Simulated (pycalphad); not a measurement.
CALPHAD calculation (pycalphad, COST 507 light-alloy database (1999)), 1 atm. The database dates from 1999; later assessments differ in places, in temperatures and in the compounds included. Amounts are mole fractions of atoms. Kinetics are ignored, which matters at the lower temperatures.

### Question
Give the equilibrium state of Cu-3.16Y (at.%) at 247 °C.

### Answer
FCC_A1, fraction 0.782, with <0.01 Y at.%; CU6Y, fraction 0.218, with 14.5 Y at.%.

### Question
Give the equilibrium state of Cu-3.16Y (at.%) at 1007 °C.

### Answer
LIQUID, fraction 0.678, with 4.7 Y at.%; FCC_A1, fraction 0.322, with <0.01 Y at.%.

Database names, with the compositions (at.%) that they take in these runs: CU6Y: Cu 86 Y 13. FCC_A1 is fcc.
